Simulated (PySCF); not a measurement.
Gas-phase reaction: 3 BCl + 3 O ⇌ B₃O₃Cl₃

Computed with PySCF and rigid-rotor harmonic-oscillator thermochemistry at 1 bar. Table values come from the NASA 1993 polynomials. After a fit of one offset per element over all species, the range-separated, M06-2X, PBE0/def2-QZVP and CCSD(T)/def2-TZVPP enthalpies, where run, lie to one side of the table for BCl (+35 kJ/mol), B₃O₃Cl₃ (-33 kJ/mol): a fault of the table's entry, another state or a shared error of the levels is possible; this was not checked at source. † marks an energy on the PBE0/def2-TZVP geometry and frequencies; other levels use their own. MP2 and CCSD(T) freeze the core. 6-31G* has spherical d functions here. Open shells (unrestricted): O (multiplicity 3, electronic degeneracy 9); the rest are closed-shell singlets. Spin-orbit splitting is ignored; it lowers the true energy and changes the entropy of O. B3LYP is the form with VWN-RPA correlation. For this reaction the table lies outside the span of B3LYP, M06-2X, MP2, r2SCAN, ωB97M-V, ωB97X-V in their largest bases here; which side is off was not settled. MP2 isn't extrapolated to the basis-set limit; its ΔH°(298 K) is -3015.1 kJ in def2-SVP and -3039.0 kJ in def2-TZVPP. CCSD(T) isn't extrapolated to the basis-set limit. The harmonic model lacks anharmonicity and excited electronic states, which grow with temperature; levels with a mode under 35 cm⁻¹ are left out. Soft modes under 120 cm⁻¹ make the harmonic entropy rough for B₃O₃Cl₃. The table's entry may be an old estimate for BCl, B₃O₃Cl₃ (not checked at source).

| level | ΔH°(298 K), kJ | minus table | ΔG°(1800 K), kJ |
|---|---|---|---|
| table | -2803.5 | - | -1473.4 |
| B3LYP/6-31G* | -2940.8 | -137.3 | -1592.2 |
| BLYP/def2-TZVP† | -2877.0 | -73.5 | -1529.8 |
| CCSD(T)/def2-SVP† | -2817.1 | -13.6 | -1469.9 |
| M06-2X/def2-TZVP† | -2994.2 | -190.7 | -1647.0 |
| MP2/def2-TZVPP† | -3039.0 | -235.5 | -1691.8 |
| PBE/def2-TZVP† | -3010.9 | -207.4 | -1663.8 |
| PBE0/def2-SVP† | -3045.3 | -241.8 | -1698.2 |
| r2SCAN/def2-TZVP† | -3001.5 | -198.0 | -1654.3 |
| ωB97X-V/def2-TZVP† | -2960.1 | -156.6 | -1612.9 |
